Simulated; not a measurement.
Consider MnO (Manganosite), space group Fm-3m.

```cif
data_structure
_symmetry_space_group_name_H-M 'P 1'
_symmetry_Int_Tables_number 1
_cell_length_a 3.1438
_cell_length_b 3.1438
_cell_length_c 6.2876
_cell_angle_alpha 60.000
_cell_angle_beta 60.000
_cell_angle_gamma 60.000
_cell_volume 43.94
loop_
_atom_site_label
_atom_site_type_symbol
_atom_site_fract_x
_atom_site_fract_y
_atom_site_fract_z
_atom_site_occupancy
Mn1 Mn 0.00000 0.00000 0.00000 1
Mn2 Mn 0.00000 0.00000 0.50000 1
O3 O 0.50000 0.50000 0.25000 1
O4 O 0.50000 0.50000 0.75000 1
```

Method: PBE with U = 4 eV on Mn d; plane-wave spin-polarised DFT, collinear, default PAW files, exchange couplings from one run's states. Run with cutoff 420 eV, 10×10×5 k-mesh, Fermi-Dirac occupations, smearing width 0.05 eV, search for lower states off, 10×10×5 mesh for the sums, bands up to c31, rigid moments, starting moments 4.2 -4.2 0 0 μB. Functional: PBE with U = 4 eV on Mn d. Couplings at rigid moments, which can miss size and sign. The cell is a database entry; whether it is the phase that this substance takes at low temperature was not checked, so the results belong to this structure alone. The program's own search for lower states was off in the run that this rests on.

In doubt: couplings from runs with rigid moments are approximate, which bears on exchange couplings and what follows from them.

Q: Predict the J_ij.

Overlap falls with distance, and the strongest term is that of the nearest shell. The strongest coupling is negative, which favours opposed moments, and the two atoms that it joins are opposed in this run. The largest J_ij, -3.94 meV, joins Mn and Mn at 3.14 Å; values above a tenth of it reach out to 4.45 Å.

Table of the J_ij, nearest shells first. Convention: E = -sum over ordered pairs i != j of J_ij e_i.e_j, unit vectors, each pair twice; J > 0 favours parallel moments.

| from | to | distance (Å) | count | J_ij (meV) |
| --- | --- | --- | --- | --- |
| Mn1 | Mn | 3.14 | 6 | -3.94 |
| Mn1 | Mn | 3.14 | 6 | -3.78 |
| Mn1 | Mn | 4.45 | 6 | -3.42 |
| Mn1 | Mn | 5.45 | 12 | -0.0230 |
| Mn1 | Mn | 5.45 | 6 | -0.0204 |
| Mn1 | Mn | 5.45 | 6 | -0.0152 |
| Mn1 | Mn | 6.29 | 6 | -0.127 |
| Mn1 | Mn | 6.29 | 6 | -0.121 |
| Mn1 | Mn | 7.03 | 12 | -0.0505 |
| Mn1 | Mn | 7.03 | 12 | -0.0464 |
| Mn1 | Mn | 7.70 | 2 | -0.00903 |
| Mn1 | Mn | 7.70 | 6 | -0.00686 |
| Mn1 | Mn | 8.32 | 48 | -0.00152 |
| Mn1 | Mn | 8.89 | 6 | 0.00597 |
| Mn1 | Mn | 9.43 | 36 | -0.00227 |

Wall times in the study that this comes from, which may hold more runs than are used here (PBE+U, spin-polarised, MnO, cutoff 420 eV), all on 2 threads of Intel Xeon Platinum 8488C (Sapphire Rapids), shared host:

| run | atoms | k-mesh | wall time |
| --- | --- | --- | --- |
| SCF | 2 | 10×10×10 | 2.4 s |
| SCF | 4 | 10×10×5 | 4.1 s |
| SCF | 4 | 10×5×10 | 3.5 s |
| SCF, exchange couplings and bands, from a saved state | 4 | 10×10×5 | 12 s |

Each time is that of one step. Some steps read the files of earlier runs, which need not all be listed here.

[Logs and program files are shortened in this print: banners, set-up blocks, solver, clock and traceback lines can be left out without a mark of their own.]

[Logs are printed without paths, hosts, clocks, repeated set-up lines and the standing remarks that a program may print on its own settings, such as how far it seeks lower states.]

[Hosts, paths, dates, database ids (printed as entryN), source tags and the programs' standing remarks are cut or masked in the printed files.]

[Where a cell is said to come from a database of computed structures, the database is the Materials Project.]
